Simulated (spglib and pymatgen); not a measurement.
**Li2Ga7: a form to analyse**

This cell was written in a non-standard basis with a shifted origin.

```
Li2Ga7
1.0
    6.07036    -4.18770     0.00000
    0.00000     8.37541     0.00000
   -9.21403     4.18770     6.65666
Ga Li
14 4
Cartesian
 -4.26701   4.39181   5.07683
 -3.47419   8.57952   5.74516
  3.31809   4.39182   0.09299
  2.92810  -1.93664   1.54348
 -3.06836   2.23766   4.30999
 -3.06836   6.54597   4.30999
 -1.04089   3.07352   2.82156
  2.92810   2.34487   1.54348
 -1.04089   5.71010   2.82156
  0.90671   1.54250   2.97533
  4.13400   0.20411   0.72271
  1.45775   0.20411   0.82389
  0.90671  -1.13428   2.97533
 -1.66160   4.39181   5.02025
 -1.57006   8.57952   2.64383
 -6.54845   6.09788   5.49887
  1.46320   4.39182   3.04123
 -6.54845  11.06115   5.49887
```

Task: Determine the space group and list the independent atoms.

Result: Monoclinic, point group m, Pearson symbol mS36; the primitive cell holds 18 atoms. Sites, in one of the equivalent choices of origin:

Space group Cm (No. 8); a = 12.141 Å, b = 8.375 Å, c = 7.362 Å, α = 90.00°, β = 115.28°, γ = 90.00°

| atom | site | symmetry | x | y | z |
|---|---|---|---|---|---|
| Li | 2a | m | 0.1173 | 0.0000 | 0.4803 |
| Li | 4b | 1 | 0.1816 | 0.2963 | 0.1111 |
| Li | 2a | m | 0.3826 | 0.5000 | 0.5400 |
| Ga | 4b | 1 | 0.4412 | 0.2572 | 0.2897 |
| Ga | 2a | m | 0.2040 | 0.5000 | 0.8134 |
| Ga | 4b | 1 | 0.0549 | 0.2444 | 0.7053 |
| Ga | 2a | m | 0.2977 | 0.0000 | 0.1830 |
| Ga | 4b | 1 | 0.3321 | 0.1574 | 0.5133 |
| Ga | 2a | m | 0.4875 | 0.0000 | 0.8286 |
| Ga | 4b | 1 | 0.1657 | 0.3402 | 0.4902 |
| Ga | 2a | m | 0.0101 | 0.5000 | 0.1745 |
| Ga | 2a | m | 0.0792 | 0.0000 | 0.9232 |
| Ga | 2a | m | 0.4188 | 0.5000 | 0.0741 |

Coordinates from mp-1222769 of the Materials Project (computed, not measured). (spglib and pymatgen; tolerance 0.01 Å.)
